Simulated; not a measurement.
# Si (diamond structure), cut as (110) film, 6 layers, monofluoride, F-ended, Si12F4: gap against strain

Computed with PBE (plane waves to 420 eV, PAW).

Model cells with vacuum, atoms relaxed in the symmetry of the start, in-plane lattice strained and held; no spin polarisation, no spin-orbit coupling. All 6 runs at hand. Cells whose bonds changed on relaxing and cells without a resolved gap are not counted.

```
strain ε (%)  Kohn-Sham gap (eV)    fit  residual
------------  ------------------  -----  --------
-4.0                       0.566  0.566     0.000
-2.0                       0.756  0.760    -0.004
-1.0                       0.837  0.828     0.009
1.0                        0.899  0.905    -0.006
4.0                        0.874  0.873     0.001
```

Least squares on these 5 rows with a + b·ε + c·ε² gives a = 0.8761, b = 0.03831, c = -0.009780; the standard error (residuals over rows less coefficients) is 0.0082 eV. It is the least of the forms tried; the others: a + b·ε, 0.0877 eV.

### Question
One run of the series is withheld: strain ε (%) 2.0. What does the fit predict for it, and what does the run give?

### Answer
The fit gives 0.914 eV; the run gives 0.892 eV. The fit is high by 0.022 eV, about 3 times its standard error.
